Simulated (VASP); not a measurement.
# ScFeGe with r2SCAN + rVV10: from relaxation to properties, part 6 of 8

Aim: relax ScFeGe with r2SCAN + rVV10, compute its properties on that cell and hold them against experiment. The start is a computed cell from the Materials Project.

VASP 6.6.1; r2SCAN with rVV10, spin-polarised from a ferromagnetic start; plane waves and PAW (Sc_sv, Fe, Ge_d).

Still holding for the runs below: The magnetic state follows from one typed start and may not be the lowest. Experiment finds antiferromagnetic order in this phase (a transition is listed at 36 K, arxiv:2009.14387), so this ferromagnetic run describes another state.

So far, moment of the cell, from the last line of the log (μB): step 2 (relaxing cell and atoms (r2SCAN + rVV10)) 8.01; step 3 (second relaxation) 8.01. The relaxed cell has a = 6.572, c = 3.915 Å (conventional setting).

## 5. Band structure (r2SCAN + rVV10) (continued)

Spin down. The electronic bands at the labelled points (eV, zero at the Fermi level; # counts the bands kept in this run):

| point | #14 | #15 | #16 | #17 | #18 | #19 | #20 | #21 |
| --- | --- | --- | --- | --- | --- | --- | --- | --- |
| Γ | -0.63 | -0.63 | -0.55 | -0.41 | 0.18 | 0.18 | 0.30 | 0.30 |
| 0.45 of the way | -0.86 | -0.83 | -0.60 | -0.32 | 0.20 | 0.36 | 0.37 | 0.52 |
| M | -0.92 | -0.89 | -0.45 | -0.09 | 0.17 | 0.24 | 0.33 | 0.50 |
| 0.45 of the way | -0.90 | -0.79 | -0.50 | -0.32 | 0.13 | 0.39 | 0.44 | 0.52 |
| K | -0.92 | -0.61 | -0.61 | -0.58 | 0.08 | 0.51 | 0.51 | 0.63 |
| 0.55 of the way | -0.87 | -0.75 | -0.66 | -0.30 | 0.21 | 0.40 | 0.46 | 0.46 |
| Γ | -0.63 | -0.63 | -0.55 | -0.41 | 0.18 | 0.18 | 0.30 | 0.30 |
| 0.45 of the way | -0.96 | -0.96 | -0.85 | -0.08 | 0.11 | 0.11 | 0.69 | 0.78 |
| A | -1.13 | -1.13 | -0.80 | 0.02 | 0.02 | 0.17 | 0.41 | 0.41 |
| 0.45 of the way | -1.12 | -1.11 | -0.70 | -0.46 | -0.15 | 0.39 | 0.41 | 0.51 |
| L | -0.99 | -0.91 | -0.80 | -0.68 | -0.50 | 0.28 | 0.41 | 0.44 |
| 0.55 of the way | -1.00 | -0.92 | -0.79 | -0.72 | -0.52 | 0.30 | 0.43 | 0.44 |
| H | -1.00 | -0.80 | -0.80 | -0.78 | -0.55 | 0.34 | 0.34 | 0.43 |
| 0.55 of the way | -1.10 | -1.06 | -0.69 | -0.55 | -0.20 | 0.39 | 0.43 | 0.53 |
| A | -1.13 | -1.13 | -0.80 | 0.02 | 0.02 | 0.17 | 0.41 | 0.41 |
| jump to L | -0.99 | -0.91 | -0.80 | -0.68 | -0.50 | 0.28 | 0.41 | 0.44 |
| 0.45 of the way | -1.01 | -0.84 | -0.69 | -0.42 | -0.22 | 0.18 | 0.38 | 0.66 |
| M | -0.92 | -0.89 | -0.45 | -0.09 | 0.17 | 0.24 | 0.33 | 0.50 |
| jump to K | -0.92 | -0.61 | -0.61 | -0.58 | 0.08 | 0.51 | 0.51 | 0.63 |
| 0.45 of the way | -0.91 | -0.77 | -0.77 | -0.66 | -0.18 | 0.41 | 0.41 | 0.62 |
| H | -1.00 | -0.80 | -0.80 | -0.78 | -0.55 | 0.34 | 0.34 | 0.43 |

Of the projections kept (Sc, Fe, Ge), the largest for each band there, as a share of the weight inside these atoms' spheres; weight between the spheres isn't counted:

| point | #14 | #15 | #16 | #17 | #18 | #19 | #20 | #21 |
| --- | --- | --- | --- | --- | --- | --- | --- | --- |
| Γ | Fe 0.85 | Fe 0.85 | Fe 0.70 | Ge 0.58 | Fe 0.80 | Fe 0.80 | Sc 0.51 | Sc 0.51 |
| M | Fe 0.85 | Fe 0.61 | Fe 0.58 | Fe 0.65 | Fe 0.93 | Fe 0.79 | Fe 0.70 | Sc 0.55 |
| K | Fe 0.72 | Fe 0.68 | Fe 0.68 | Fe 0.64 | Fe 0.91 | Fe 0.63 | Fe 0.63 | Sc 0.54 |
| Γ | Fe 0.85 | Fe 0.85 | Fe 0.70 | Ge 0.58 | Fe 0.80 | Fe 0.80 | Sc 0.51 | Sc 0.51 |
| A | Fe 0.85 | Fe 0.85 | Fe 0.82 | Fe 0.77 | Fe 0.77 | Fe 0.67 | Fe 0.95 | Fe 0.84 |
| L | Fe 0.70 | Fe 0.78 | Fe 0.77 | Fe 0.51 | Fe 0.75 | Fe 0.85 | Fe 0.87 | Fe 0.93 |

There is no gap at this level.

## 6. Total and projected DOS (r2SCAN + rVV10)

Here the states are counted by energy and projected on the atoms. The mesh is finer than in the run before.

File INCAR:

```
SYSTEM = ScFeGe
PREC = Accurate
ENCUT = 410
EDIFF = 1E-06
NELM = 100
ISMEAR = -5
SIGMA = 0.2
LREAL = .FALSE.
ALGO = Normal
METAGGA = R2SCAN
LUSE_VDW = .TRUE.
IVDW_NL = 2
BPARAM = 11.95
CPARAM = 0.0093
LASPH = .TRUE.
NBANDS = 83
ISPIN = 2
MAGMOM = -0.138 -0.138 -0.138 2.915 2.915 2.915 0.002 0.006 0.006
LMAXMIX = 4
LORBIT = 11
LWAVE = .FALSE.
LCHARG = .FALSE.
KPAR = 8
NEDOS = 2001
```

File POSCAR:

```
ScFeGe
1.0
    6.5720761672      0.0000000000      0.0000000000
   -3.2860380837      5.6915849165      0.0000000000
    0.0000000000      0.0000000000      3.9151944756
Sc Fe Ge
3 3 3
Direct
    0.5837777010      0.0000000000      0.5000000000
    0.4162222990      0.4162222990      0.5000000000
    0.0000000000      0.5837777010      0.5000000000
    0.2310379919      0.0000000000      0.0000000000
    0.7689620081      0.7689620081      0.0000000000
    0.0000000000      0.2310379919      0.0000000000
    0.0000000000      0.0000000000      0.5000000000
    0.3333333300      0.6666666700      0.0000000000
    0.6666666700      0.3333333300      0.0000000000
```

File KPOINTS:

```
Automatic mesh
0
Gamma
6 6 9
0 0 0
```

The projector-augmented-wave data sets are Sc_sv, Fe and Ge_d (PBE family, release 64).

Run with:

```
$ mpirun -np 8 vasp_std
```

The log of the run:

```text
[... set-up lines as in an earlier step ...]
 entering main loop
       N       E                     dE             d eps       ncg     rms          rms(c)
Total rVV10 correction in eV:      2.5684422   105.8259121
Total rVV10 correction in eV:      2.5684422   105.8259121
Total rVV10 correction in eV:      2.5684422   105.8259121
Total rVV10 correction in eV:      2.5684422   105.8259121
Total rVV10 correction in eV:      2.5684422   105.8259121
Total rVV10 correction in eV:      2.5684422   105.8259121
Total rVV10 correction in eV:      2.5684422   105.8259121
Total rVV10 correction in eV:      2.5684422   105.8259121
DAV:   1     0.127905081038E+04    0.12791E+04   -0.33467E+04 14072   0.231E+03
DAV:   2     0.106247248756E+03   -0.11728E+04   -0.10889E+04 11628   0.718E+02
DAV:   3    -0.120168504101E+03   -0.22642E+03   -0.21251E+03 11620   0.234E+02
DAV:   4    -0.144027247208E+03   -0.23859E+02   -0.23432E+02 16019   0.821E+01
DAV:   5    -0.144867280153E+03   -0.84003E+00   -0.83835E+00 16376   0.182E+01    0.320E+01
Total rVV10 correction in eV:      2.4231780   105.8259119
Total rVV10 correction in eV:      2.4231780   105.8259119
Total rVV10 correction in eV:      2.4231780   105.8259119
Total rVV10 correction in eV:      2.4231780   105.8259119
Total rVV10 correction in eV:      2.4231780   105.8259119
Total rVV10 correction in eV:      2.4231780   105.8259119
Total rVV10 correction in eV:      2.4231780   105.8259119
Total rVV10 correction in eV:      2.4231780   105.8259119
DAV:   6    -0.154810162631E+03   -0.99429E+01   -0.11341E+02 14432   0.984E+01    0.743E+01
Total rVV10 correction in eV:      2.4673083   105.8259131
Total rVV10 correction in eV:      2.4673083   105.8259131
Total rVV10 correction in eV:      2.4673083   105.8259131
Total rVV10 correction in eV:      2.4673083   105.8259131
Total rVV10 correction in eV:      2.4673083   105.8259131
Total rVV10 correction in eV:      2.4673083   105.8259131
Total rVV10 correction in eV:      2.4673083   105.8259131
Total rVV10 correction in eV:      2.4673083   105.8259131
DAV:   7    -0.119456212187E+03    0.35354E+02   -0.54783E+01 13870   0.629E+01    0.822E+00
Total rVV10 correction in eV:      2.4518654   105.8259122
Total rVV10 correction in eV:      2.4518654   105.8259122
Total rVV10 correction in eV:      2.4518654   105.8259122
Total rVV10 correction in eV:      2.4518654   105.8259122
Total rVV10 correction in eV:      2.4518654   105.8259122
Total rVV10 correction in eV:      2.4518654   105.8259122
Total rVV10 correction in eV:      2.4518654   105.8259122
Total rVV10 correction in eV:      2.4518654   105.8259122
DAV:   8    -0.121454476204E+03   -0.19983E+01   -0.41913E+00 16688   0.107E+01    0.631E+00
Total rVV10 correction in eV:      2.4444880   105.8259122
Total rVV10 correction in eV:      2.4444880   105.8259122
Total rVV10 correction in eV:      2.4444880   105.8259122
Total rVV10 correction in eV:      2.4444880   105.8259122
Total rVV10 correction in eV:      2.4444880   105.8259122
Total rVV10 correction in eV:      2.4444880   105.8259122
Total rVV10 correction in eV:      2.4444880   105.8259122
Total rVV10 correction in eV:      2.4444880   105.8259122
DAV:   9    -0.121492006322E+03   -0.37530E-01   -0.60637E-01 14865   0.585E+00    0.404E+00
Total rVV10 correction in eV:      2.4380548   105.8259122
Total rVV10 correction in eV:      2.4380548   105.8259122
Total rVV10 correction in eV:      2.4380548   105.8259122
Total rVV10 correction in eV:      2.4380548   105.8259122
Total rVV10 correction in eV:      2.4380548   105.8259122
Total rVV10 correction in eV:      2.4380548   105.8259122
Total rVV10 correction in eV:      2.4380548   105.8259122
Total rVV10 correction in eV:      2.4380548   105.8259122
DAV:  10    -0.121532271999E+03   -0.40266E-01   -0.30929E-01 16472   0.315E+00    0.162E+00
Total rVV10 correction in eV:      2.4357522   105.8259123
Total rVV10 correction in eV:      2.4357522   105.8259123
Total rVV10 correction in eV:      2.4357522   105.8259123
Total rVV10 correction in eV:      2.4357522   105.8259123
Total rVV10 correction in eV:      2.4357522   105.8259123
Total rVV10 correction in eV:      2.4357522   105.8259123
Total rVV10 correction in eV:      2.4357522   105.8259123
Total rVV10 correction in eV:      2.4357522   105.8259123
DAV:  11    -0.121545215959E+03   -0.12944E-01   -0.11108E-01 16867   0.136E+00    0.963E-01
Total rVV10 correction in eV:      2.4358585   105.8259123
Total rVV10 correction in eV:      2.4358585   105.8259123
Total rVV10 correction in eV:      2.4358585   105.8259123
Total rVV10 correction in eV:      2.4358585   105.8259123
Total rVV10 correction in eV:      2.4358585   105.8259123
Total rVV10 correction in eV:      2.4358585   105.8259123
Total rVV10 correction in eV:      2.4358585   105.8259123
Total rVV10 correction in eV:      2.4358585   105.8259123
DAV:  12    -0.121550564039E+03   -0.53481E-02   -0.22594E-02 15120   0.948E-01    0.604E-01
Total rVV10 correction in eV:      2.4361845   105.8259123
Total rVV10 correction in eV:      2.4361845   105.8259123
Total rVV10 correction in eV:      2.4361845   105.8259123
Total rVV10 correction in eV:      2.4361845   105.8259123
Total rVV10 correction in eV:      2.4361845   105.8259123
Total rVV10 correction in eV:      2.4361845   105.8259123
Total rVV10 correction in eV:      2.4361845   105.8259123
Total rVV10 correction in eV:      2.4361845   105.8259123
DAV:  13    -0.121549648446E+03    0.91559E-03   -0.40386E-03 14391   0.457E-01    0.233E-01
Total rVV10 correction in eV:      2.4362469   105.8259123
Total rVV10 correction in eV:      2.4362469   105.8259123
Total rVV10 correction in eV:      2.4362469   105.8259123
Total rVV10 correction in eV:      2.4362469   105.8259123
Total rVV10 correction in eV:      2.4362469   105.8259123
Total rVV10 correction in eV:      2.4362469   105.8259123
Total rVV10 correction in eV:      2.4362469   105.8259123
Total rVV10 correction in eV:      2.4362469   105.8259123
DAV:  14    -0.121550440048E+03   -0.79160E-03   -0.16509E-03 16108   0.180E-01    0.141E-01
Total rVV10 correction in eV:      2.4363504   105.8259123
Total rVV10 correction in eV:      2.4363504   105.8259123
Total rVV10 correction in eV:      2.4363504   105.8259123
Total rVV10 correction in eV:      2.4363504   105.8259123
Total rVV10 correction in eV:      2.4363504   105.8259123
Total rVV10 correction in eV:      2.4363504   105.8259123
Total rVV10 correction in eV:      2.4363504   105.8259123
Total rVV10 correction in eV:      2.4363504   105.8259123
DAV:  15    -0.121550705843E+03   -0.26579E-03   -0.46869E-04 15091   0.931E-02    0.817E-02
Total rVV10 correction in eV:      2.4364660   105.8259123
Total rVV10 correction in eV:      2.4364660   105.8259123
Total rVV10 correction in eV:      2.4364660   105.8259123
Total rVV10 correction in eV:      2.4364660   105.8259123
Total rVV10 correction in eV:      2.4364660   105.8259123
Total rVV10 correction in eV:      2.4364660   105.8259123
Total rVV10 correction in eV:      2.4364660   105.8259123
Total rVV10 correction in eV:      2.4364660   105.8259123
DAV:  16    -0.121550834952E+03   -0.12911E-03   -0.17997E-04 16447   0.535E-02    0.456E-02
Total rVV10 correction in eV:      2.4365026   105.8259123
Total rVV10 correction in eV:      2.4365026   105.8259123
Total rVV10 correction in eV:      2.4365026   105.8259123
Total rVV10 correction in eV:      2.4365026   105.8259123
Total rVV10 correction in eV:      2.4365026   105.8259123
Total rVV10 correction in eV:      2.4365026   105.8259123
Total rVV10 correction in eV:      2.4365026   105.8259123
Total rVV10 correction in eV:      2.4365026   105.8259123
DAV:  17    -0.121550867701E+03   -0.32749E-04   -0.39502E-05 13710   0.288E-02    0.183E-02
Total rVV10 correction in eV:      2.4365331   105.8259123
Total rVV10 correction in eV:      2.4365331   105.8259123
Total rVV10 correction in eV:      2.4365331   105.8259123
Total rVV10 correction in eV:      2.4365331   105.8259123
Total rVV10 correction in eV:      2.4365331   105.8259123
Total rVV10 correction in eV:      2.4365331   105.8259123
Total rVV10 correction in eV:      2.4365331   105.8259123
Total rVV10 correction in eV:      2.4365331   105.8259123
DAV:  18    -0.121550887926E+03   -0.20225E-04   -0.12882E-05 15173   0.169E-02    0.679E-03
Total rVV10 correction in eV:      2.4365374   105.8259123
Total rVV10 correction in eV:      2.4365374   105.8259123
Total rVV10 correction in eV:      2.4365374   105.8259123
Total rVV10 correction in eV:      2.4365374   105.8259123
Total rVV10 correction in eV:      2.4365374   105.8259123
Total rVV10 correction in eV:      2.4365374   105.8259123
Total rVV10 correction in eV:      2.4365374   105.8259123
Total rVV10 correction in eV:      2.4365374   105.8259123
DAV:  19    -0.121550892647E+03   -0.47217E-05   -0.42747E-06  9591   0.945E-03    0.426E-03
Total rVV10 correction in eV:      2.4365389   105.8259123
Total rVV10 correction in eV:      2.4365389   105.8259123
Total rVV10 correction in eV:      2.4365389   105.8259123
Total rVV10 correction in eV:      2.4365389   105.8259123
Total rVV10 correction in eV:      2.4365389   105.8259123
Total rVV10 correction in eV:      2.4365389   105.8259123
Total rVV10 correction in eV:      2.4365389   105.8259123
Total rVV10 correction in eV:      2.4365389   105.8259123
DAV:  20    -0.121550894842E+03   -0.21949E-05   -0.86712E-07  6697   0.442E-03    0.199E-03
Total rVV10 correction in eV:      2.4365356   105.8259123
Total rVV10 correction in eV:      2.4365356   105.8259123
Total rVV10 correction in eV:      2.4365356   105.8259123
Total rVV10 correction in eV:      2.4365356   105.8259123
Total rVV10 correction in eV:      2.4365356   105.8259123
Total rVV10 correction in eV:      2.4365356   105.8259123
Total rVV10 correction in eV:      2.4365356   105.8259123
Total rVV10 correction in eV:      2.4365356   105.8259123
DAV:  21    -0.121550896648E+03   -0.18059E-05   -0.25751E-07  6333   0.319E-03    0.143E-03
Total rVV10 correction in eV:      2.4365333   105.8259123
Total rVV10 correction in eV:      2.4365333   105.8259123
Total rVV10 correction in eV:      2.4365333   105.8259123
Total rVV10 correction in eV:      2.4365333   105.8259123
Total rVV10 correction in eV:      2.4365333   105.8259123
Total rVV10 correction in eV:      2.4365333   105.8259123
Total rVV10 correction in eV:      2.4365333   105.8259123
Total rVV10 correction in eV:      2.4365333   105.8259123
DAV:  22    -0.121550897189E+03   -0.54059E-06   -0.80548E-08  6323   0.211E-03
Total rVV10 correction in eV:      2.4365323   105.8259123
Total rVV10 correction in eV:      2.4365323   105.8259123
Total rVV10 correction in eV:      2.4365323   105.8259123
Total rVV10 correction in eV:      2.4365323   105.8259123
Total rVV10 correction in eV:      2.4365323   105.8259123
Total rVV10 correction in eV:      2.4365323   105.8259123
Total rVV10 correction in eV:      2.4365323   105.8259123
Total rVV10 correction in eV:      2.4365323   105.8259123
Total rVV10 correction in eV:      2.4365326   105.8259123
Total rVV10 correction in eV:      2.4365326   105.8259123
Total rVV10 correction in eV:      2.4365326   105.8259123
Total rVV10 correction in eV:      2.4365326   105.8259123
Total rVV10 correction in eV:      2.4365326   105.8259123
Total rVV10 correction in eV:      2.4365326   105.8259123
Total rVV10 correction in eV:      2.4365326   105.8259123
Total rVV10 correction in eV:      2.4365326   105.8259123
   1 F= -.12155090E+03 E0= -.12155090E+03  d E =0.000000E+00  mag=     8.0039
 -----------------------------------------------------------------------------
|                                                                             |
|           W    W    AA    RRRRR   N    N  II  N    N   GGGG   !!!           |
|           W    W   A  A   R    R  NN   N  II  NN   N  G    G  !!!           |
|           W    W  A    A  R    R  N N  N  II  N N  N  G       !!!           |
|           W WW W  AAAAAA  RRRRR   N  N N  II  N  N N  G  GGG   !            |
|           WW  WW  A    A  R   R   N   NN  II  N   NN  G    G                |
|           W    W  A    A  R    R  N    N  II  N    N   GGGG   !!!           |
|                                                                             |
|     Tetrahedron method does not include variations of the Fermi             |
|     occupations, so forces and stress will be inaccurate. We suggest        |
|     using a different smearing scheme ISMEAR = 1 or 2 for metals in         |
|     relaxations.                                                            |
|                                                                             |
 -----------------------------------------------------------------------------
```

Elapsed: 15 min, on 8 MPI ranks of AMD EPYC 7R43, shared host; peak memory 6.7 GiB.

Parts of OUTCAR (step 6):

```text
   k-points           NKPTS =     35   k-points in BZ     NKDIM =     35   number of bands    NBANDS=     83

   NELECT =      99.0000    total number of electrons

 E-fermi :   5.9744

 spin component 1
 k-point     1 :       0.0000    0.0000    0.0000
  band No.  band energies     occupation
    ...
     47       3.6080      1.00000
     48       3.6081      1.00000
     49       3.9801      1.00000
     50       5.0750      1.00000
     51       5.3576      1.00000
     52       6.1115      0.03973
     53       6.6150      0.00000
     54       6.6150      0.00000
     55       7.3494      0.00000
     56       7.3494      0.00000
    ...

 k-point     2 :       0.1667    0.0000    0.0000
  band No.  band energies     occupation
    ...
     48       3.8666      1.00000
     49       4.3485      1.00000
     50       5.0445      1.00000
     51       5.3583      1.00000
     52       5.8808      0.92726
     53       6.3754     -0.02796
     54       6.4803      0.00000
     55       6.8924      0.00000
     56       7.2871      0.00000
     57       7.3591      0.00000
    ...

  Total       -0.1909021     -0.1909021      0.1478779      0.0000000      0.0000000     -0.0000000
  in kB       -2.0884889     -2.0884889      1.6177996      0.0000000      0.0000000     -0.0000000
  external PRESSURE =      -0.8530594 kB  Pullay stress =       0.0000000 kB

 POSITION                                       TOTAL-FORCE (eV/Angst)
 -----------------------------------------------------------------------------------
      3.83663      0.00000      1.95760         0.015057     -0.000000      0.000000
      1.36772      2.36896      1.95760        -0.007528     -0.013039     -0.000000
     -1.91832      3.32262      1.95760        -0.007528      0.013039     -0.000000
      1.51840      0.00000      0.00000        -0.007262      0.000000      0.000000
      2.52684      4.37661      0.00000         0.003631      0.006289     -0.000000
     -0.75920      1.31497      0.00000         0.003631     -0.006289     -0.000000
      0.00000      0.00000      1.95760         0.000000     -0.000000     -0.000000
     -0.00000      3.79439      0.00000        -0.000000     -0.000000     -0.000000
      3.28604      1.89719      0.00000         0.000000      0.000000     -0.000000
 -----------------------------------------------------------------------------------
    total drift:                                0.000237      0.000411      0.000000

  FREE ENERGIE OF THE ION-ELECTRON SYSTEM (eV)
  ---------------------------------------------------
  free  energy   TOTEN  =      -121.5508971889 eV

  energy  without entropy=     -121.5508971889  energy(sigma->0) =     -121.55089719

 magnetization (x)
# of ion       s       p       d       tot
------------------------------------------
    1       -0.012  -0.016  -0.110  -0.138
    2       -0.012  -0.016  -0.110  -0.138
    3       -0.012  -0.016  -0.110  -0.138
    4        0.030   0.017   2.867   2.913
    5        0.030   0.017   2.867   2.913
    6        0.030   0.017   2.867   2.913
    7        0.010   0.012  -0.016   0.006
    8        0.006  -0.001  -0.001   0.003
    9        0.006  -0.001  -0.001   0.003
--------------------------------------------------
tot          0.076   0.010   8.251   8.337

[... 6 parts as in an earlier step ...]

[... 15 further parts left out ...]
```

With tetrahedra the forces and stress of a metal are not exact derivatives of the energy.

This step gave:

| Property | Result |
| --- | --- |
| SCF cycles | 22 |
| irreducible k-points | 35 |
| free energy (TOTEN) | -121.5509 eV |
| Fermi energy | 5.974 eV |
| pressure | -0.08531 GPa |
| moment of the cell, from the last line of the log | 8.004 μB |
| DOS at the Fermi level, one point of the energy grid | 3.596 states/eV/cell |

(Part 6 of 8 ends here.)

[Lines on the potential files, build, host, timing and source positions are cut from VASP's logs without a mark.]

[Logs are printed without paths, hosts, clocks, repeated set-up lines and the standing remarks that a program may print on its own settings, such as how far it seeks lower states.]

[Hosts, paths, dates, database ids (printed as entryN), source tags and the programs' standing remarks are cut or masked in the printed files.]

[A measured line is paired with the nearest computed mode of its activity, which favours agreement.]

[In band tables of VASP the shares of atoms and orbitals are scaled to a sum of 1 inside the atoms' spheres.]
